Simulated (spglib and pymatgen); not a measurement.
## Ho2Ge6Pd: one structure

```xyz
9
Lattice="4.0960 0.0000 0.0000 0.0000 2.0144 11.0083 0.0000 -2.0144 11.0083" Properties=species:S:1:pos:R:3 pbc="T T T"
Ho     0.0000     0.0000     7.4460
Ho     0.0000     0.0000    21.9755
Ge     2.0480     0.0000     4.6717
Ge     2.0480     0.0000     2.1616
Ge     2.0480     0.0000    19.5935
Ge     0.0000     0.0000    15.7126
Ge     0.0000     0.0000    13.2067
Ge     2.0480     0.0000    10.1790
Pd     2.0480     0.0000    17.1624
```

### Question
Find the space group, the conventional cell and the occupied Wyckoff positions.

### Answer
Orthorhombic, point group mm2, Pearson symbol oS18; the primitive cell holds 9 atoms. Sites, in one of the equivalent choices of origin:

Space group Amm2 (No. 38); a = 4.0960 Å, b = 4.0288 Å, c = 22.0166 Å, α = 90.00°, β = 90.00°, γ = 90.00°

```tsv
atom	site	symmetry	x	y	z
Ho	2a	mm2	0.0000	0.0000	0.6618
Ho	2a	mm2	0.0000	0.0000	0.0019
Ge	2b	mm2	0.5000	0.5000	0.2878
Ge	2b	mm2	0.5000	0.5000	0.4018
Ge	2b	mm2	0.5000	0.5000	0.6101
Ge	2a	mm2	0.0000	0.0000	0.2863
Ge	2a	mm2	0.0000	0.0000	0.4002
Ge	2b	mm2	0.5000	0.5000	0.0377
Pd	2b	mm2	0.5000	0.5000	0.7205
```

The structure is the DFT-relaxed one (GGA, GGA+U or r2SCAN) of Materials Project entry mp-10862. Worked out with spglib and pymatgen to 0.01 Å.
